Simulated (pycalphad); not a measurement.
Freezing of Zr-V alloys with rising V

Source of the numbers: pycalphad with the COST 507 light-alloy database (1999); pressure 1 atm. The data set is of 1999 and partly superseded. Phase fractions are per mole of atoms.

Scheil-Gulliver runs (no diffusion in the solid, steps of 4 K) beside full equilibrium.

```json
[
 {"alloy": "Zr-34.88V (at.%)", "liquidus (K)": "(withheld)", "Scheil, half solid (K)": "(withheld)", "Scheil, 80 % solid (K)": "at the invariant end", "Scheil, invariant end (K)": "1510", "liquid left at that end": "(withheld)", "equilibrium solidus (K)": "(withheld)"},
 {"alloy": "Zr-69.75V (at.%)", "liquidus (K)": "1846", "Scheil, half solid (K)": "1536", "Scheil, 80 % solid (K)": "at the invariant end", "Scheil, invariant end (K)": "1510", "liquid left at that end": "0.43", "equilibrium solidus (K)": "1553"},
 {"alloy": "Zr-93V (at.%)", "liquidus (K)": "2096", "Scheil, half solid (K)": "2039", "Scheil, 80 % solid (K)": "1897", "Scheil, invariant end (K)": "1510", "liquid left at that end": "0.07", "equilibrium solidus (K)": "1553"}
]
```

Q: Complete the blanks.

A: 
- Zr-34.88V (at.%), liquidus (K): 1679
- Zr-34.88V (at.%), Scheil, half solid (K): at the invariant end
- Zr-34.88V (at.%), liquid left at that end: 0.67
- Zr-34.88V (at.%), equilibrium solidus (K): 1510
